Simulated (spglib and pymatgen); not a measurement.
# Sc2S3: a form to analyse

An unreduced description of a crystal follows.

```xyz
20
Lattice="-9.8368 8.2571 -22.1220 -4.8209 1.2636 -13.4194 -5.1138 -2.9121 -2.5165" Properties=species:S:1:pos:R:3 pbc="T T T"
S     -5.9345    -0.1086    -9.3077
S    -13.3297     3.6912   -23.0102
S    -10.8673     1.5329   -17.5570
S    -10.8316     6.3022   -23.3490
S    -13.3121     6.0842   -25.8992
S    -10.8492     3.9091   -20.4600
S     -5.8197     2.2685   -12.2077
S    -15.8856     5.7545   -28.5436
S     -3.4572     0.2034    -6.6802
S     -8.2757     4.2388   -17.8156
S     -8.3900     1.8449   -14.9294
S     -8.5048    -0.5322   -12.0294
Sc   -10.8350     1.3552   -20.1652
Sc   -10.7037     6.0838   -25.9039
Sc    -8.3104     1.6447   -17.4913
Sc   -10.7696     3.7090   -23.0218
Sc    -8.3758    -0.7091   -14.6347
Sc    -5.7871     1.8925   -14.7667
Sc   -13.1647     8.0853   -31.3582
Sc    -8.2445     4.0195   -20.3734
```

### Question
Determine the space group and list the independent atoms.

### Answer
Orthorhombic, point group mmm, Pearson symbol oF80; the primitive cell holds 20 atoms. Sites, in one of the equivalent choices of origin:

Space group Fddd, origin choice 1 (No. 70); a = 7.424 Å, b = 10.428 Å, c = 22.147 Å, α = β = γ = 90.00°

| atom | site | symmetry | x | y | z |
|---|---|---|---|---|---|
| Sc | 16g | ..2 | 0.0000 | 0.0000 | 0.4164 |
| Sc | 16g | ..2 | 0.0000 | 0.0000 | 0.2478 |
| S | 16e | 2.. | 0.2597 | 0.0000 | 0.0000 |
| S | 32h | 1 | 0.0082 | 0.2454 | 0.5806 |

Coordinates from mp-401 of the Materials Project (computed, not measured). Worked out with spglib and pymatgen to 0.01 Å.
